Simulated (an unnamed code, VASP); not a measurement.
# BP in two plane-wave programs

One calculation is typed for both programs; each brings its own data sets and cutoff. How far apart do they land? The cell is taken from a series of VASP runs on this material, whose earlier steps may have relaxed, scaled or displaced it; both programs get it as it stands.

Calculated with the unnamed code; plane waves, with VASP 6.6.1 beside it; relaxation of cell and atoms at PBEsol with D3(BJ) and zone-centre phonons at PBEsol with D3(BJ).

## (1) Set-up

The structure is cubic, space group F-43m (No. 216). Conventional cell: a = 4.490 Å, b = 4.490 Å, c = 4.490 Å, α = 90.00°, β = 90.00°, γ = 90.00°. Nearest to P lie 4 B at 1.94 Å. Nearest to B lie 4 P at 1.94 Å. Farther neighbours are not listed.

Structure file:

```cif
data_structure
_symmetry_space_group_name_H-M 'P 1'
_symmetry_Int_Tables_number 1
_cell_length_a 3.1747
_cell_length_b 3.1747
_cell_length_c 3.1747
_cell_angle_alpha 60.000
_cell_angle_beta 60.000
_cell_angle_gamma 60.000
_cell_volume 22.63
loop_
_atom_site_label
_atom_site_type_symbol
_atom_site_fract_x
_atom_site_fract_y
_atom_site_fract_z
_atom_site_occupancy
P1 P 0.75000 0.75000 0.75000 1
B2 B 0.00000 0.00000 0.00000 1
```

## (2) VASP: relaxation of cell and atoms, PBEsol with D3(BJ)

The relaxed volume is the usual yardstick between codes: its relative difference is about their pressure difference at one cell divided by the bulk modulus.

Lines of VASP's logs that name or quote its potential files are left out.

File INCAR:

```
SYSTEM = BP
PREC = Accurate
ENCUT = 450
EDIFF = 1E-07
NELM = 100
ISMEAR = 0
SIGMA = 0.03
LREAL = .FALSE.
ALGO = Normal
GGA = PS
IVDW = 12
NBANDS = 10
LORBIT = 11
LWAVE = .FALSE.
LCHARG = .FALSE.
KPAR = 4
IBRION = 2
NSW = 50
ISIF = 3
EDIFFG = -0.002
```

File POSCAR:

```
BP
1.0
    0.0000000000      2.2448582945      2.2448582945
    2.2448582945      0.0000000000      2.2448582945
    2.2448582945      2.2448582945      0.0000000000
P B
1 1
Direct
    0.7500000000      0.7500000000      0.7500000000
    0.0000000000      0.0000000000      0.0000000000
```

File KPOINTS:

```
Automatic mesh
0
Gamma
12 12 12
0 0 0
```

Potentials, in the order of the species: P and B (PBE family, release 64).

On the command line:

```bash
$ mpirun -np 4 vasp_std
```

Numbers of over 12 decimals in the logs are rounded to 6 here.

Log:

```text
[banner, memory and clock lines left out]
running    4 mpi-ranks, on    1 nodes
 distrk:  each k-point on    1 cores,    4 groups
 distr:  one band on    1 cores,    1 groups

 POSCAR found type information on POSCAR P B
 POSCAR found :  2 types and       2 ions
|                                                                             |
|               ----> ADVICE to this user running VASP <----                  |
|                                                                             |
|     You enforced a specific xc type in the INCAR file but a different       |
|     [... a line on the potential file left out ...]
|     I HOPE YOU KNOW WHAT YOU ARE DOING!                                     |
|                                                                             |

 LDA part: xc-table for (Slater+PW92), standard interpolation
 POSCAR, INCAR and KPOINTS ok, starting setup
 FFT: planning ... GRIDC
 FFT: planning ... GRID_SOFT
 FFT: planning ... GRID
 WAVECAR not read
 entering main loop
       N       E                     dE             d eps       ncg     rms          rms(c)
DAV:   1     0.578546019721E+01    0.57855E+01   -0.37672E+03  1440   0.650E+02
DAV:   2    -0.139812138851E+02   -0.19767E+02   -0.18761E+02  2088   0.105E+02
DAV:   3    -0.144435769834E+02   -0.46236E+00   -0.46140E+00  1756   0.144E+01
DAV:   4    -0.144453042312E+02   -0.17272E-02   -0.17271E-02  1812   0.993E-01
DAV:   5    -0.144453108571E+02   -0.66259E-05   -0.66258E-05  1696   0.576E-02    0.736E+00
DAV:   6    -0.137863971984E+02    0.65891E+00   -0.14368E+00  1586   0.558E+00    0.395E+00
DAV:   7    -0.136773250626E+02    0.10907E+00   -0.27887E-01  1846   0.278E+00    0.124E+00
DAV:   8    -0.136675879196E+02    0.97371E-02   -0.28359E-02  1686   0.983E-01    0.190E-01
DAV:   9    -0.136677126738E+02   -0.12475E-03   -0.65741E-04  1628   0.191E-01    0.109E-01
DAV:  10    -0.136677710174E+02   -0.58344E-04   -0.12308E-04  1638   0.700E-02    0.233E-02
DAV:  11    -0.136677743568E+02   -0.33394E-05   -0.43333E-06  1906   0.138E-02    0.257E-02
DAV:  12    -0.136677747188E+02   -0.36194E-06   -0.17515E-06  1656   0.658E-03    0.725E-03
DAV:  13    -0.136677747057E+02    0.13134E-07   -0.39643E-08   888   0.152E-03
   1 F= -.14185586E+02 E0= -.14185586E+02  d E =-.141856E+02
 curvature:   0.00 expect dE= 0.000E+00 dE for cont linesearch  0.000E+00
 trial: gam= 0.00000 g(F)=  0.308E-47 g(S)=  0.203E-07 ort = 0.000E+00 (trialstep = 0.100E+01)
 search vector abs. value=  0.204E-07
 reached required accuracy - stopping structural energy minimisation
```

Parts of OUTCAR (step 2):

```text
ion  position               nearest neighbor table
   1  0.750  0.750  0.750-   2 1.94   2 1.94   2 1.94   2 1.94
   2  0.000  0.000  0.000-   1 1.94   1 1.94   1 1.94   1 1.94

  LATTYP: Found a face centered cubic cell.
 ALAT       =     4.4897165890

 Subroutine GETGRP returns: Found 24 space group operations
 (whereof 24 operations were pure point group operations)

The static configuration has the point symmetry T_d .

 Found     72 irreducible k-points:

   k-points           NKPTS =     72   k-points in BZ     NKDIM =     72   number of bands    NBANDS=     10

   dimension x,y,z NGX =    24 NGY =   24 NGZ =   24
   dimension x,y,z NGXF=    48 NGYF=   48 NGZF=   48

   ENCUT  =  450.0 eV  33.07 Ry    5.75 a.u.   5.49  5.49  5.49*2*pi/ulx,y,z

   NELECT =       8.0000    total number of electrons

 k-points in reciprocal lattice and weights: Automatic mesh
   0.00000000  0.00000000  0.00000000       0.001
   0.08333333  0.00000000  0.00000000       0.005
   0.16666667  0.00000000  0.00000000       0.005
   0.25000000  0.00000000  0.00000000       0.005
   0.33333333  0.00000000  0.00000000       0.005
   0.41666667  0.00000000  0.00000000       0.005
   0.50000000  0.00000000  0.00000000       0.002
   0.08333333  0.08333333  0.00000000       0.003
   0.16666667  0.08333333  0.00000000       0.014
[...]
-0.33333333  0.50000000  0.16666667       0.007
  -0.25000000  0.50000000  0.25000000       0.003

 average (electrostatic) potential at core
       1 -80.8039       2 -24.4214

 E-fermi :   7.9157

 k-point     1 :       0.0000    0.0000    0.0000
  band No.  band energies     occupation
      1      -7.9985      2.00000
      2       7.7891      2.00000
      3       7.7891      2.00000
      4       7.7891      2.00000
      5      11.1952      0.00000
      6      11.1952      0.00000
      7      11.1952      0.00000
      8      15.6220      0.00000
      9      19.2558      0.00000
    ...

 k-point     2 :       0.0833    0.0000    0.0000
  band No.  band energies     occupation
      1      -7.8695      2.00000
      2       6.8016      2.00000
      3       7.5663      2.00000
      4       7.5663      2.00000
      5      11.5027      0.00000
      6      11.5027      0.00000
      7      11.5712      0.00000
      8      15.9645      0.00000
      9      19.4355      0.00000
    ...

 k-point     3 :       0.1667    0.0000    0.0000
  band No.  band energies     occupation
      1      -7.4856      2.00000
      2       4.8764      2.00000
      3       7.0998      2.00000
      4       7.0998      2.00000
      5      11.8817      0.00000
      6      12.1283      0.00000
      7      12.1283      0.00000
      8      16.7954      0.00000
      9      18.7333      0.00000
    ...

 Edisp (eV)   -0.51781

  Total      -0.00053    -0.00053    -0.00053    -0.00000     0.00000    -0.00000
  in kB      -0.03749    -0.03749    -0.03749    -0.00000     0.00000    -0.00000
  external pressure =       -0.04 kB  Pullay stress =        0.00 kB

  energy-cutoff  :      450.00
  volume of cell :       22.63
      direct lattice vectors                 reciprocal lattice vectors
     0.000000000  2.244858295  2.244858295    -0.222731208  0.222731208  0.222731208
     2.244858295  0.000000000  2.244858295     0.222731208 -0.222731208  0.222731208
     2.244858295  2.244858295  0.000000000     0.222731208  0.222731208 -0.222731208

 POSITION                                       TOTAL-FORCE (eV/Angst)
 -----------------------------------------------------------------------------------
      3.36729      3.36729      3.36729        -0.000000     -0.000000     -0.000000
      0.00000      0.00000      0.00000         0.000000      0.000000      0.000000
 -----------------------------------------------------------------------------------
    total drift:                               -0.000000     -0.000000     -0.000000

  FREE ENERGIE OF THE ION-ELECTRON SYSTEM (eV)
  ---------------------------------------------------
  free  energy   TOTEN  =       -14.1855861393 eV

  energy  without entropy=      -14.1855861393  energy(sigma->0) =      -14.18558614

 reached required accuracy - stopping structural energy minimisation

 total charge
# of ion       s       p       d       tot
------------------------------------------
    1        0.990   1.590   0.000   2.580
    2        0.671   1.308   0.000   1.979
--------------------------------------------------
tot          1.661   2.898   0.000   4.559

[... 3 further parts left out ...]
```

CONTCAR:

```
BP
   1.00000000000000
     0.0000000000000000    2.2448582945000002    2.2448582945000002
     2.2448582945000002    0.0000000000000000    2.2448582945000002
     2.2448582945000002    2.2448582945000002    0.0000000000000000
  P               B
     1     1
Direct
     0.7500000000000000    0.7500000000000000    0.7500000000000000
     0.0000000000000000    0.0000000000000000    0.0000000000000000
```

The run keeps the 24 symmetry operations of its start, so it cannot find a distortion of lower symmetry.

## (3) the unnamed code: relaxation of cell and atoms, PBEsol with D3(BJ)

The unnamed code runs on its default PAW (the set named soft_2) files.

The same cell, functional, mesh and smearing now go to the unnamed code, which takes its cutoff from its data sets.

File input.yaml:

```yaml
crystal:
  lattice:
    - [0.0, 2.2448582945, 2.2448582945]
    - [2.2448582945, 0.0, 2.2448582945]
    - [2.2448582945, 2.2448582945, 0.0]
  atoms:
    - { symbol: P, position: [0.75, 0.75, 0.75] }
    - { symbol: B, position: [0.0, 0.0, 0.0] }
hamiltonian:
  xc: pbesol
  pseudopotentials: { kind: paw }
  dispersion: d3bj
kpoints:
  mp_grid: { grid: [12, 12, 12] }
scf:
  occupations: { method: gaussian, width: 0.03 }
relax:
  f_tol: 0.01
  max_steps: 60
  cell: { stress_tol: 0.05 }
output:
  forces: true
  stress: true
```

On the command line:

```bash
$ dft run input.yaml --threads 4 --pin off --max-ram 9216MiB --backend cpu --events-out ev --progress --plain --runs-dir out
```

Log:

```text
Engine: dft, aarch64-unknown-linux-gnu
Pseudopotentials: kind: paw
Pseudopotential: P, paw, valence charge 5, recommended cutoff 420 eV (normal), P.paw
Pseudopotential: B, paw, valence charge 3, recommended cutoff 420 eV (normal), B.paw
Functional definition: PBEsol
  exchange = pbesol_x
  correlation = pbesol_c
Crystal: 2 atoms, lattice volume = 22.625 Å³
Basis set: ecut = 420 eV, 459 PW (Γ), exchange–correlation on 48×48×48 points (8 copies of the dense FFT grid, shifted against one another)
Bands: 8, of which v1, the nominal top of the filled ones, is band 4 counted from 1 (3 counted from 0)
Symmetry: 24 space group operations
Space group: F-43m (ITA 216), of the structure as read, at distance tolerance 2.8e-5 Å
k-points: 72 of 1728 (time reversal used)
Non-local potential: P, projectors of the file, l = 0: 2, l = 1: 2, l = 2: 2
Non-local potential: B, projectors of the file, l = 0: 2, l = 1: 2, l = 2: 1
PAW form: soft (Blöchl's): semilocal exchange-correlation on the pseudo side does not see the compensation charge
PAW frozen core: P, regenerated for the run's functional, and the local potential with it (the file was generated under x = pbe(κ = 0.804, μ = 0.219515), c = pbe(β = 0.066725))
PAW frozen core: B, regenerated for the run's functional, and the local potential with it (the file was generated under x = pbe(κ = 0.804, μ = 0.219515), c = pbe(β = 0.066725))
PAW one-centre angular grid: P, 110 points (default); XC on 64 Gauss nodes
PAW one-centre angular grid: B, 110 points (default); XC on 64 Gauss nodes
Initial density: superposition of atomic densities (neutral atoms: chi_scale 0, normalization atom), corrected by the library's trained network
Initial wavefunctions: pseudopotential atomic-orbital guess
Functional: x = pbesol(κ = 0.804, μ = 0.123457), c = pbesol(β = 0.046)
SCF iter   1: F=—  HF=-894.103825 eV  |F-HF|=—  |Δ(HF+E_count)|=         —  Δρ=4.72e-3  dr2=6.02e-3  ethr=1.77e-3  ⟨swp⟩=6.2  Hψ=5406  notcnv=0
preconditioner: auto → none  [insulator: Δε(μ)=1.048 eV  Ē_g=12.981 eV  σ=0.030 eV  W_gap=1.00  n_scr=0 (ndim 8)  ℏωp=22.1 eV  f_vac=0.000  D(μ)=0.00/eV (n_scr^D=0)  ε∞_Penn≈3.9]
SCF iter   2: F=—  HF=-894.102417 eV  |F-HF|=—  |Δ(HF+E_count)|=   1.41e-3  Δρ=1.69e-3  dr2=6.77e-4  ethr=7.52e-5  ⟨swp⟩=2.6  Hψ=1568  notcnv=0
SCF iter   3: F=—  HF=-894.102262 eV  |F-HF|=—  |Δ(HF+E_count)|=   1.55e-4  Δρ=5.55e-4  dr2=5.97e-5  ethr=8.46e-6  ⟨swp⟩=2.4  Hψ=865  notcnv=0
SCF iter   4: F=—  HF=-894.102263 eV  |F-HF|=—  |Δ(HF+E_count)|=   2.50e-7  Δρ=1.29e-4  dr2=1.93e-6  ethr=7.46e-7  ⟨swp⟩=2.0  Hψ=864  notcnv=0
SCF iter   5: F=—  HF=-894.102264 eV  |F-HF|=—  |Δ(HF+E_count)|=   1.03e-6  Δρ=3.05e-5  dr2=2.63e-7  ethr=2.41e-8  ⟨swp⟩=2.4  Hψ=851  notcnv=0
SCF iter   6: F=-894.102264 eV  HF=-894.102264 eV  |F-HF|=1.78e-8  |Δ(HF+E_count)|=   7.85e-8  Δρ=9.60e-6  dr2=2.47e-8  ethr=1.25e-9  ⟨swp⟩=4.0  Hψ=1721  notcnv=0
SCF 1 converged in 6 iterations: F = -894.102264 eV  dr2 = 2.47e-8
  greatest PAW one-centre occupation: 0.773 electrons in one spin orbital (limit 2), on the P atom at site 0 (counted from 0), in its partial waves of l = 0
relax step   1: F+E_penalty+E_count = -894.10226360 eV  Δ(F+E_penalty+E_count) = +0.000e0 eV  max|allowed force component| = 3.331e-16 eV/Å  Δτ_max = 0.0000 Å  P = -0.145 GPa  Ω = 22.625 Å³  (6 SCF iters, dr2 threshold 1.00e-7 eV, accepted)
[...]
relax step   2: F+E_penalty+E_count = -894.10227903 eV  Δ(F+E_penalty+E_count) = -1.543e-5 eV  max|allowed force component| = 1.041e-16 eV/Å  Δτ_max = 0.0000 Å  P = -0.066 GPa  Ω = 22.615 Å³  energy of the carried Pulay correction = +8.833e-6 eV  (3 SCF iters, dr2 threshold 5.28e-8 eV, accepted)
[...]
relax step   3: F+E_penalty+E_count = -894.10228818 eV  Δ(F+E_penalty+E_count) = -9.150e-6 eV  max|allowed force component| = 6.476e-17 eV/Å  Δτ_max = 0.0000 Å  P = -0.000 GPa  Ω = 22.607 Å³  energy of the carried Pulay correction = +1.625e-5 eV  (3 SCF iters, dr2 threshold 1.10e-8 eV, accepted)
[...]
relax step   4: F+E_penalty+E_count = -894.10227633 eV  Δ(F+E_penalty+E_count) = +1.186e-5 eV  max|allowed force component| = 6.245e-17 eV/Å  Δτ_max = 0.0000 Å  P = -0.001 GPa  Ω = 22.607 Å³  stress off target by 1.01e-3 GPa  SCF on the basis re-selected at this cell (its energy is not comparable with the rows above)  (4 SCF iters)
basis re-selected at this cell: Δ(F+E_penalty+E_count) = +1.186e-5 eV, ΔP = -0.001 GPa vs the last step (what re-selecting the basis moved, of the pressure what is left beyond the Pulay correction that the steps carried, after the strain that the cell walked since its last selection, with what the two solves' SCF thresholds leave and, on support functions, any second-order correction that the steps lacked; it is no m [...]
SCF converged after 4 iterations
Free energy (F): -894.102276 eV
Harris-Foulkes:  -894.102276 eV  (|F-HF|=4.32e-12)
Internal energy: -894.102276 eV  (E = F + TS)
E sigma→0 (E₀):  -894.102276 eV
Fermi energy:    10.218938 eV
--- Per-component energies (eV) ---
  E_band       = 24.285107
  E_kinetic    = 123.054060
  E_local      = -65.371035  (includes V_loc(G=0)·N_el)
  E_nonlocal   = 45.442306
  E_hartree    = 16.332703
  E_xc         = -94.753066
  E_vxc        = -101.079558  (∫ρ·V_xc dr)
  E_paw        = -629.709276  (= ΣΔE_a)
  E_vpaw       = -10.426063  (= ΣTr[D̂ρ^β])
  E_aug_tail   = 0.000000  (compensation charges beyond the density's cutoff)
  E_ewald      = -288.640403
  E_disp       = -0.518372  (pairwise vdW)
  E_core_change = 0.060807  (= ΣΔE_core)
  E_smearing   = -0.000000  (= −TS)
  E_closure    = 0.000000  (closes the sum)
  Σ components = -894.102276   (vs F -894.102276, Δ=0.00e0)
--- Forces (eV/Å), atoms counted from 1 ---
  atom   1  P      0.00000000     0.00000000     0.00000000
  atom   2  B      0.00000000     0.00000000     0.00000000
  max |Σ_I F_I| component: 2.27e-16 eV/Å
--- Stress (GPa, compression-positive) ---
       -0.001006      -0.000000      -0.000000
        0.000000      -0.001006       0.000000
       -0.000000       0.000000      -0.001006
  P = ⅓ Tr σ = -0.0010 GPa (-0.010 kbar)
--- Relaxed structure (3 steps of the walk, 3 accepted, 1 SCFs on fresh bases) ---
  F+E_penalty+E_count = -894.10227633 eV   max|allowed force component| = 6.245e-17 eV/Å   (the final SCF, on the basis selected at the relaxed cell)
  cell:  # Å, volume = 22.6069 Å³
    - [0, 2.244247, 2.244247]
    - [2.244247, 0, 2.244247]
    - [2.244247, 2.244247, 0]
  atoms:
    - { symbol: P, position: [0.750000, 0.750000, 0.750000] }
    - { symbol: B, position: [0, 0, 0] }
```

It took 1.6 s on 4 threads of Arm Neoverse V1, shared host; peak memory 0.43 GiB; 5.3 s of CPU time.

## (4) Comparison

Known differences besides the potentials themselves: both relaxations stop at a tolerance, which leaves soft axes loose, and VASP keeps its plane-wave basis; the cutoff is 420 eV in the unnamed code and 450 eV in VASP; the unnamed code makes its cores anew for this functional, VASP keeps those of its PBE data sets; VASP leaves aspherical gradient terms in its spheres out (LASPH is not set), the unnamed code keeps them; the unnamed code adds a Pulay correction to the stress that steers its cell, VASP none. Total energies have different zeros and are not compared.

The two programs side by side:

| quantity | unnamed code | VASP | difference |
| --- | --- | --- | --- |
| volume (Å³) | 22.61 | 22.63 | -0.08 % |
| edge a after relaxation, in the typed setting (Å) | 3.174 | 3.175 | -0.03 % |

The walks stopped with 0.00 GPa left in the unnamed code and 0.00 GPa in VASP; each walk ends within a tolerance, so the volume difference is uncertain by about these residues over the bulk modulus, most in soft cells.

(Part 1 of 2 ends here.)

[Lines on the potential files, build, host, timing and source positions are cut from VASP's logs without a mark.]

[Logs are printed without paths, hosts, clocks, repeated set-up lines and the standing remarks that a program may print on its own settings, such as how far it seeks lower states.]

[Hosts, paths, dates, database ids (printed as entryN), source tags and the programs' standing remarks are cut or masked in the printed files.]
